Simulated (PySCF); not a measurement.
Excitations are Tamm–Dancoff values on a coarser integration grid. The basis has no diffuse functions, so Rydberg states are missing or too high.

Species: C3H4O2, SMILES `C(/C=C\O)=O` (charge 0, multiplicity 1).

Estimate the S1 excitation (TDA), T1 excitation (TDA) and S1–T1 gap (TDA) that B3LYP-D3(BJ)/def2-TZVP in PySCF returns for this input.


```yaml
S1 excitation (TDA): 3.97 eV
T1 excitation (TDA): 3.18 eV
S1–T1 gap (TDA): 0.78 eV
```
